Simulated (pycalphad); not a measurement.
All values are pycalphad results on the COST 507 light-alloy database (1999) (1 atm), not direct measurements. The data set is of 1999 and partly superseded. Amounts are mole fractions of atoms.

Question: Give the equilibrium state of Al-10.91Mn-17.05Fe (wt.%) at 1027 °C.

Answer: liquid, fraction 0.955, with 11.3 Mn, 16.1 Fe wt.%; AL13FE4, fraction 0.045, with 3.4 Mn, 36.5 Fe wt.%.

Question: Give the equilibrium state of Al-10.91Mn-17.05Fe (wt.%) at 777 °C.

Answer: AL13FE4, fraction 0.463, with 8.6 Mn, 30.7 Fe wt.%; liquid, fraction 0.384, with 6.1 Mn, 2.9 Fe wt.%; AL4MN, fraction 0.153, with 28.7 Mn, 5.1 Fe wt.%.

Database names, with the compositions (at.%) that they take in these runs: AL13FE4: Al 76 Fe 19-22 Mn 2-5; AL4MN: Al 80 Mn 17 Fe 3.
